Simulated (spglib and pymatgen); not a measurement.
Film: ErB2Ir3, P6/mmm (No. 191), a = b = 5.4160 Å, c = 3.1462 Å, α = β = 90.00°, γ = 120.00°.

Substrate: GaAs, F-43m (No. 216), a = b = c = 5.7502 Å, α = β = γ = 90.00°; face (001).

Q: Find a small coincidence cell for low-index faces of ErB2Ir3 on GaAs (001), and its misfit.

A: Several could match; the one computed here: lattice matching after Zur and McGill, cells up to 250 Å², about 3 % in length and 1 % in angle, strain as put on the film; geometry alone, chemistry at the interface ignored.

| film face | film meshes | substrate meshes | area (Å²) | side 1 (Å) | side 2 (Å) | angle (°) | strain 1 (%) | strain 2 (%) |
|---|---|---|---|---|---|---|---|---|
| (001) | none | – | – | – | – | – | – | – |
| (100) | 14 | 14 | 231.5 | 8.13 | 28.46 | 90.0 | -2.1 | -0.9 |
| (110) | 8 | 15 | 248.0 | 12.86 | 20.33 | 71.6 | +2.2 | +2.7 |
| (101) | none | – | – | – | – | – | – | – |

GaAs: The structure is the DFT-relaxed one (GGA, GGA+U or r2SCAN) of Materials Project entry mp-2534.

Coordinates from mp-5197 of the Materials Project (computed, not measured). Worked out with spglib and pymatgen to 0.01 Å.
